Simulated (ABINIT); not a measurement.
ABINIT 10.0.3, DFT, PBE, plane waves, JTH v2.0 PBE PAW: Hg2SeS (from the phase in space group 115, mp-1223907), 4 atoms. Basis and mesh were picked for this test and aren't claimed converged.

```yaml
cell: 4.29, 4.29, 6.06 Å; 90, 90, 90°
task: scf
ecut: 15 Ha
pawecutdg: 30 Ha
nband: 24
k mesh (ngkpt): 4×4×4
shiftk: 0×0×0
nstep: 100
tolvrs: 1e-09
occopt: 7
tsmear: 0.002 Ha
prtwf: 0
prtden: 0
paral_kgb: 1
ranks over k-points and spins (np_spkpt): 2
ranks over bands (npband): 1
ranks over FFT planes (npfft): 1
bands a rank in one block (bandpp): 24
wfoptalg: 114
nline: 4 (default)
kptopt: 1 (default)
k-points after symmetry: 18
bands: 24
symmetry_operations: 8
```

Settings of this run: diemac = 12, diemix = 0.2, npulayit = 7, iprcel = 0, dielng = 1.07748, iscf = 17; 2 ranks.

| iteration | deltaE (Ha) | residm | nres2 |
|---|---|---|---|
| 1 | -1.044E+02 | 8.504E-04 | 2.306E+00 |
| 2 | 1.376E-02 | 3.425E-05 | 1.199E+00 |
| 3 | 1.168E-02 | 1.124E-04 | 2.603E-01 |
| 4 | 1.527E-03 | 2.302E-05 | 2.769E-02 |
| 5 | -5.442E-05 | 1.577E-05 | 1.008E-02 |
| 6 | 2.740E-05 | 5.338E-06 | 3.321E-04 |
| 7 | -8.184E-06 | 1.228E-06 | 1.452E-04 |
| 8 | -3.120E-06 | 2.884E-06 | 1.976E-05 |
| 9 | -1.049E-06 | 1.621E-06 | 1.053E-05 |
| 10 | -4.325E-07 | 6.018E-06 | 3.363E-06 |
| 11 | -3.534E-07 | 5.572E-06 | 1.484E-06 |
| 12 | -1.648E-07 | 2.237E-05 | 7.864E-07 |
| 13 | -1.003E-07 | 1.644E-05 | 4.907E-07 |
| 14 | -6.378E-08 | 7.895E-06 | 3.138E-07 |
| 15 | -4.085E-08 | 1.718E-05 | 2.021E-07 |
| 16 | -2.620E-08 | 1.641E-06 | 1.293E-07 |
| 17 | -1.684E-08 | 7.065E-06 | 8.342E-08 |
| 18 | -1.056E-08 | 3.904E-07 | 5.454E-08 |
| 19 | -6.999E-09 | 1.752E-06 | 3.404E-08 |
| 20 | -4.431E-09 | 2.526E-07 | 2.193E-08 |
| 21 | -2.874E-09 | 3.100E-07 | 1.406E-08 |
| 22 | -1.858E-09 | 2.131E-07 | 9.056E-09 |
| 23 | -1.170E-09 | 1.062E-07 | 5.880E-09 |
| 24 | -7.367E-10 | 3.431E-07 | 3.664E-09 |
| 25 | -4.823E-10 | 9.949E-08 | 2.360E-09 |
| 26 | -3.116E-10 | 5.206E-07 | 1.511E-09 |
| 27 | -2.024E-10 | 1.053E-07 | 9.702E-10 |

It converged after 27 SCF iterations.

### Question
Which change of one setting makes this cycle converge in far fewer steps?

### Answer
One answer among several that fit: diemix = 1 (10 SCF iterations) or diemix = 0.7 (default) (11 SCF iterations), all else kept. The first change moves the result by: energy under 0.001 meV/atom, forces (largest component) 0.018 meV/Å, pressure under 0.001 GPa. Counts are of single runs.
